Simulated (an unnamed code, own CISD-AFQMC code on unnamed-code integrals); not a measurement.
CH3NS, SMILES `N[C]S` (lower singlet; N–C–S–H torsion 0°) (charge 0, multiplicity 1). This singlet lies 1.85 eV below the relaxed triplet at the level frozen-core CCSD(T)/cc-pVTZ // PBE0-D3(BJ)/def2-TZVP (unnamed code).

Cartesian coordinates (Å):
SMILES: N[C]S
```xyz
6

N     -0.8376     0.0078     0.4387
C      0.0155    -0.9781     0.3223
S      1.6093    -0.5985    -0.0739
H     -1.7958    -0.1957     0.6749
H     -0.6123     0.9937     0.3067
H      1.6209     0.7708    -0.1917
```
Charge 0, spin multiplicity 1.

Frozen-core correlation energies in cc-pVDZ at a geometry from PBE0-D3(BJ)/def2-TZVP, on an HF energy of -491.54130 Ha (<S^2> = 0.00). Wave-function levels are from the unnamed code, the walk from an own CISD-AFQMC code on the unnamed code integrals (time step 0.005/Ha, trial state from CCSD amplitudes, largest double 0.06).

```csv
level,correlation energy (mHa)
MP2,-421.9
CCSD,-457.3
CCSD(T),-472.7
CCSDT(Q),-474.9
```

What correlation energy does phaseless AFQMC give, and where does it lie among these levels?

-474.7 ± 0.4 mHa (one standard error). AFQMC minus each level: MP2 -52.8 mHa, CCSD -17.3 mHa, CCSD(T) -1.9 mHa, CCSDT(Q) +0.2 mHa.
